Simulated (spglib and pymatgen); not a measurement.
Space group Pnma (No. 62); a = 12.6654 Å, b = 8.5447 Å, c = 7.9167 Å, α = β = γ = 90.00°

```
atom  site  symmetry       x       y       z
----  ----  --------  ------  ------  ------
K       8d         1  0.1715  0.0054  0.5567
Dy      4c       .m.  0.0050  0.2500  0.0752
Cl      4c       .m.  0.3003  0.2500  0.3434
Cl      4c       .m.  0.1773  0.2500  0.8817
Cl      4c       .m.  0.0099  0.2500  0.4169
Cl      8d         1  0.0726  0.5436  0.1650
```

The cell is strained by +2 % along [110]; perpendicular directions and fractional coordinates are kept.

**Question.** What space group results, and how do the sites split?

**Answer.** Monoclinic, point group 2/m (order 4, from 8), Pearson symbol mP32. Geometry alone; nothing is said of energy. Sites in one of the equivalent settings:

Space group P2₁/c (No. 14); a = 8.5985 Å, b = 7.9167 Å, c = 12.8400 Å, α = γ = 90.00°, β = 91.05°

```csv
atom,site,symmetry,x,y,z
K,4e,1,0.4946,0.0567,0.3285
K,4e,1,0.0054,0.0567,0.3285
Dy,4e,1,0.7500,0.0752,0.0050
Cl,4e,1,0.2500,0.8434,0.1997
Cl,4e,1,0.2500,0.3817,0.3227
Cl,4e,1,0.7500,0.4169,0.0099
Cl,4e,1,0.0436,0.1649,0.0726
Cl,4e,1,0.4564,0.1650,0.0726
```

The structure is the DFT-relaxed one (GGA, GGA+U or r2SCAN) of Materials Project entry mp-1212062. Analysis: spglib and pymatgen, 0.01 Å.
